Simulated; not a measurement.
A self-consistent single point of a (001) slab of Sn (cut from a parent of space group no. 227; 4 atoms in the cell) with the unnamed code.

Computed with PBE, PAW files (plane waves; the unnamed code).

```
CELL_PARAMETERS angstrom
      4.63313     0.00000     0.00000
     -4.63313     4.63313     0.00000
      0.00000     0.00000    16.92750
ATOMIC_POSITIONS crystal
  Sn 0.00000 0.00000 0.45148
  Sn 0.50000 0.00000 0.35445
  Sn 0.00000 0.50000 0.64555
  Sn 0.50000 0.50000 0.54852
```

Reference input (self-consistent single point, DFT, PBE, plane waves, PAW files): basis.ecutwfc = 420 eV; kpoints.mp_grid.grid = 10 10 1; hamiltonian.xc = pbe; hamiltonian.pseudopotentials = {kind: paw} (the program's default PAW files); scf.occupations.method = cold; scf.occupations.width = 0.2 eV. This run's input differs from it in these lines:

Input for the unnamed code:
```diff
@@ -12,3 +12,3 @@
 basis:
-  ecutwfc: 420.0 eV
+  ecutwfc: 210.0 eV
 kpoints:
```

Output (repeated stretches shortened):

```
SCF iter   1: F=—  HF=-24086.943155 eV  |F-HF|=—  |Δ(HF+E_count)|=         —  Δρ=2.00e-2  dr2=1.88e0  ethr=3.10e-3  ⟨swp⟩=6.6  Hψ=4976  notcnv=0
all-band conjugate gradients solve this SCF's bands
preconditioner: auto → LDOS
SCF iter   2: F=—  HF=-24086.298279 eV  |F-HF|=—  |Δ(HF+E_count)|=   6.45e-1  S|Δr|=    0.00e0  Δρ=1.13e-2  dr2=4.44e-1  ethr=3.10e-3  ⟨swp⟩=3.0  Hψ=2859  notcnv=0  defer=25
   [... lines left out ...]
SCF iter   6: F=—  HF=-24086.054421 eV  |F-HF|=—  |Δ(HF+E_count)|=   7.76e-5  S|Δr|=    0.00e0  Δρ=3.93e-5  dr2=9.24e-6  ethr=3.26e-7  ⟨swp⟩=3.0  Hψ=2265  notcnv=0  defer=25
SCF iter   7: F=—  HF=-24086.054630 eV  |F-HF|=—  |Δ(HF+E_count)|=   2.09e-4  S|Δr|=    0.00e0  Δρ=1.54e-5  dr2=1.81e-6  ethr=1.65e-8  ⟨swp⟩=2.7  Hψ=2285  notcnv=0  defer=25
SCF iter   8: F=-24086.054631 eV  HF=-24086.054631 eV  |F-HF|=2.13e-7  |Δ(HF+E_count)|=   6.82e-7  S|Δr|=    0.00e0  Δρ=4.02e-6  dr2=6.55e-8  ethr=1.79e-10  ⟨swp⟩=8.8  Hψ=7136  notcnv=0
SCF 1 converged in 8 iterations: F = -24086.054631 eV  dr2 = 6.55e-8
Stability not checked (fill_not_monotonic)
Free energy (F): -24086.054631 eV
Internal energy: -24086.081876 eV  (E = F + TS)
E sigma→0 (E₀):  -24086.063713 eV
Entropy (-TS):   0.027245 eV (6.811 meV/atom)
Fermi energy:    0.058813 eV
--- Forces (eV/Å), atoms counted from 1 ---
  atom   1  Sn     0.00000000     0.00000000    -0.28344755
  atom   2  Sn     0.00000000     0.00000000    -0.00400579
  atom   3  Sn     0.00000000     0.00000000     0.00400579
  atom   4  Sn     0.00000000     0.00000000     0.28344755
--- Stress (GPa, compression-positive) ---
       -0.119284       0.000000       0.000000
        0.000000      -0.258120       0.000000
        0.000000       0.000000       0.236873
  P = ⅓ Tr σ = -0.0468 GPa (-0.468 kbar)
  The stress holds the Pulay correction. Without it, at fixed plane waves, as pw.x and ABINIT print it: P = -23.8232 GPa
```

The run converged in 8 iterations. Against the reference run the free energy goes up by 2.21 eV/atom and the largest force goes from 0.300 to 0.283 eV/Å.

The starting cell comes from a database of computed structures (which also holds hypothetical and non-ambient phases and stackings), without a prior relaxation at this level. The slab is cut from that crystal, and its faces are unrelaxed. Its lattice was rescaled in the plane by a random factor within 2.5 % of one. The cutoff lies below the one recommended for these files.
